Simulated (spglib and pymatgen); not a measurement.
# KCr3O8 in C2/m

```cif
data_Cr6K2O16
_chemical_formula_sum 'K2 Cr6 O16'
_space_group_name_H-M_alt 'C2/m'
_space_group_IT_number 12
_space_group_name_Hall '-C 2y'
_cell_length_a 8.53973
_cell_length_b 5.44658
_cell_length_c 7.62445
_cell_angle_alpha 90.000
_cell_angle_beta 95.092
_cell_angle_gamma 90.000
loop_
_atom_site_label
_atom_site_type_symbol
_atom_site_symmetry_multiplicity
_atom_site_Wyckoff_symbol
_atom_site_fract_x
_atom_site_fract_y
_atom_site_fract_z
_atom_site_occupancy
K1 K 2 a 0.00000 0.00000 0.00000 1
Cr1 Cr 2 c 0.50000 0.50000 0.50000 1
Cr2 Cr 4 i 0.12595 0.50000 0.29483 1
O1 O 4 i 0.22463 0.00000 0.55345 1
O2 O 4 i 0.68288 0.00000 0.09959 1
O3 O 8 j 0.01725 0.24782 0.31849 1
```

Question: What layers does a cut along (001) meet, and what is the surface unit cell?

Answer: Surface mesh 5.064 Å × 5.064 Å, angle 114.9°, area 23.26 Å². The stacking repeats (up to a lateral shift) every 7.594 Å. Layers (atoms within 0.1 Å grouped), per mesh:

```csv
layer,height (Å),atoms,gap to next (Å)
1,0.00,O,0.76
2,0.76,K,0.76
3,1.51,O,1.48
4,3.00,Cr,0.18
5,3.18,O2,0.97
6,4.15,O,0.41
7,4.55,Cr,0.41
8,4.96,O,0.97
9,5.93,O2,0.18
10,6.11,Cr,1.48
```

Structure: Materials Project mp-19335, relaxed with DFT. Worked out with spglib and pymatgen to 0.01 Å.
